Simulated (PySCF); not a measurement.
Constitutional and geometric isomers with formula C3H4O. Gas-phase values, no solvent. One relaxed conformer stands for each flexible species; it need not be the lowest. Strings in code marks are SMILES.

Quantity: electronic energy of isomers of C3H4O relative to `C=CC=O` (C–C–C–O torsion 180°), in kcal/mol.

Level 1: M06-2X/def2-TZVP (PySCF)
Level 2: B3LYP/6-311+G** // M06-2X/def2-TZVP (PySCF)
Level 3: BP86/6-31G* // M06-2X/def2-TZVP (PySCF)
Level 4: SVWN5/6-31G* // M06-2X/def2-TZVP (PySCF)

```
species                           level 1  level 2  level 3  level 4
--------------------------------  -------  -------  -------  -------
`CC#CO`                              25.9     30.5     34.5     30.8
`CC=C=O`                            -2.21    -0.91    -2.29    -3.84
`C#CCO`                              26.4     30.3     38.2     37.0
`CC1=CO1`                            65.3     70.5     68.1     65.0
`C#COC`                              38.3     43.6     45.2     42.6
`C=C1CO1`                            26.3     32.3     26.9     21.6
`C=C=CO`                             22.4     23.9     26.7     23.6
`OC1=CC1` (H–O–C–C torsion 180°)     37.5     45.3     44.0     36.3
```
